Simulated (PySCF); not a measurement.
Gas-phase reaction: GeCl4 + I2 → GeI2 + 4 Cl

Energies from PySCF (xtb for GFN2), thermal terms from the rigid-rotor harmonic-oscillator model, ideal gas at 1 bar. † marks an energy on the PBE0/def2-TZVP geometry and frequencies; other levels use their own. CCSD(T) freezes the core. Open shells (unrestricted): Cl (multiplicity 2, electronic degeneracy 6); the rest are closed-shell singlets. GFN2 has no spin-polarisation term. Spin-orbit splitting is ignored; it lowers the true energy and changes the entropy of Cl. B3LYP is the form with VWN-RPA correlation. I: scalar-relativistic def2 core potential, no spin-orbit coupling. Ge: all electrons, no relativistic terms. CCSD(T) isn't extrapolated to the basis-set limit; its ΔH°(298 K) is 870.1 kJ in def2-SVP and 955.2 kJ in def2-TZVPP. The harmonic model lacks anharmonicity and excited electronic states, which grow with temperature; levels with a mode under 35 cm⁻¹ are left out. Soft modes under 120 cm⁻¹ make the harmonic entropy rough for GeI2.

ΔH° and ΔS° at 298 K: B3LYP/def2-TZVP† 907 kJ, 399 J/K; CCSD(T)/def2-TZVPP† 955 kJ, 399 J/K; GFN2-xTB 913 kJ, 384 J/K; HF/def2-TZVP† 684 kJ, 399 J/K; M06-2X/def2-TZVP† 1011 kJ, 399 J/K.

Task: With the heat capacities included, give log10 K (1 bar) at 600, 800, 1000, 1200, 1800 K from B3LYP/def2-TZVP†, CCSD(T)/def2-TZVPP†, GFN2-xTB, HF/def2-TZVP†, M06-2X/def2-TZVP†.

Result: 
```csv
T (K),B3LYP/def2-TZVP†,CCSD(T)/def2-TZVPP†,GFN2-xTB,HF/def2-TZVP†,M06-2X/def2-TZVP†
600,-58.1,-62.3,-59.4,-38.6,-67.2
800,-38.4,-41.5,-39.6,-23.8,-45.2
1000,-26.5,-29.0,-27.7,-14.8,-31.9
1200,-18.6,-20.7,-19.7,-8.9,-23.1
1800,-5.5,-6.9,-6.5,1.0,-8.5
```
